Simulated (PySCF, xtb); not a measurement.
C3H7BO2, SMILES CB(C(=O)O)C.

GFN2-xTB (xtb 6.7.1) at its own geometry gives an orbital gap of 3.72 eV and a dipole moment of 2.06 D.

Geometry: B3LYP-D3(BJ)/def2-SVP. The values are those of a single conformer.

### Question
What does r2SCAN/def2-TZVP run with PySCF give? (Estimate from the structure and the level; the computed values follow.)

### Answer
gap 4.88 eV (levels -6.41 and -1.53 eV), dipole 1.69 D.
